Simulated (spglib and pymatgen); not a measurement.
Data:

```cif
data_AgCa2Zn3
_chemical_formula_sum 'Ca2 Zn3 Ag1'
_space_group_name_H-M_alt 'P 1'
_space_group_IT_number 1
_cell_length_a 5.72365
_cell_length_b 5.72365
_cell_length_c 7.37615
_cell_angle_alpha 129.517
_cell_angle_beta 129.517
_cell_angle_gamma 47.208
loop_
_space_group_symop_operation_xyz
  'x, y, z'
loop_
_atom_site_label
_atom_site_type_symbol
_atom_site_fract_x
_atom_site_fract_y
_atom_site_fract_z
_atom_site_occupancy
Ca1 Ca 0.44803 0.44803 0.69557 1
Ca2 Ca 0.55125 0.55125 0.30070 1
Zn1 Zn 0.17155 0.17155 0.74030 1
Zn2 Zn 0.15692 0.15692 0.09330 1
Zn3 Zn 0.83347 0.83347 0.89215 1
Ag1 Ag 0.83878 0.83878 0.27798 1
```

Question: Find the space group, the conventional cell and the occupied Wyckoff positions.

Answer: Monoclinic, point group m, Pearson symbol mS12; the primitive cell holds 6 atoms. Sites, in one of the equivalent choices of origin:

Space group Cm (No. 8); a = 10.490 Å, b = 4.584 Å, c = 7.376 Å, α = 90.00°, β = 133.98°, γ = 90.00°

| atom | site | symmetry | x | y | z |
|---|---|---|---|---|---|
| Ca | 2a | m | 0.4480 | 0.0000 | 0.6956 |
| Ca | 2a | m | 0.0512 | 0.5000 | 0.3007 |
| Zn | 2a | m | 0.1715 | 0.0000 | 0.7403 |
| Zn | 2a | m | 0.1569 | 0.0000 | 0.0933 |
| Zn | 2a | m | 0.3335 | 0.5000 | 0.8921 |
| Ag | 2a | m | 0.3388 | 0.5000 | 0.2780 |

Coordinates from mp-1227685 of the Materials Project (computed, not measured). Worked out with spglib and pymatgen to 0.01 Å.
